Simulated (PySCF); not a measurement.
Gas-phase reaction: 2 CH3OCH3 ⇌ 2 CH4 + O + CH3CHO (ethanal)

Energies from PySCF (xtb for GFN2), thermal terms from the rigid-rotor harmonic-oscillator model, ideal gas at 1 bar. 'Table' is the NASA 1993 thermochemical table (part measured, part estimated). † marks an energy on the PBE0/def2-TZVP geometry and frequencies; other levels use their own. 6-31G* has spherical d functions here. Open shells (unrestricted): O (multiplicity 3, electronic degeneracy 9); the rest are closed-shell singlets. GFN2 has no spin-polarisation term. Spin-orbit splitting is ignored; it lowers the true energy and changes the entropy of O. B3LYP is the form with VWN-RPA correlation. The harmonic model lacks anharmonicity and excited electronic states, which grow with temperature; levels with a mode under 35 cm⁻¹ are left out. Internal rotation in CH3OCH3, CH3CHO (ethanal) is treated as a harmonic vibration of one conformer, which makes the entropy rough.

log10 K (1 bar standard state):

```
T (K)  table  B3LYP/6-31G*  BLYP/def2-TZVP†  GFN2-xTB  HF/6-31G*  M06-2X/def2-TZVP†
-----  -----  ------------  ---------------  --------  ---------  -----------------
500    -17.7         -16.8            -15.2     -67.1        6.8              -20.2
600    -12.4         -11.6            -10.3     -53.5        8.1              -14.4
1400     2.7           3.2              3.7     -15.0       11.8                2.0
2000     6.1           6.4              6.7      -6.5       12.5                5.5
2500     7.7           7.8              8.1      -2.5       12.7                7.1
```
Ten kJ in ΔG° is worth 1.04 decades in K at 500 K and 0.21 at 2500 K.
